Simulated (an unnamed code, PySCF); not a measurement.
Caution: the highest occupied level lies above zero, so the state may not be bound. This triplet is an excited state, 1.95 eV above the relaxed singlet at the level frozen-core CCSD(T)/aug-cc-pVTZ // PBE0-D3(BJ)/def2-TZVPD (unnamed code).

**AlClF, SMILES `[F][Al-][Cl]` (excited triplet) (charge -1, multiplicity 3)**

Method: PBE-D3(BJ)/def2-TZVPD // PBE0-D3(BJ)/def2-TZVPD (PySCF).

```
Property                                                       Result
-----------------------------  --------------------------------------
highest occupied spin orbital                                 2.23 eV
total energy                                             -802.2371 Ha
cost                           about 80 core-seconds (a rough figure)
```

Bonded distances (Å): F1–Al2 1.703, Al2–Cl3 2.210. Angles (°): F1–Al2–Cl3 111.8.
Charge -1, spin multiplicity 3.
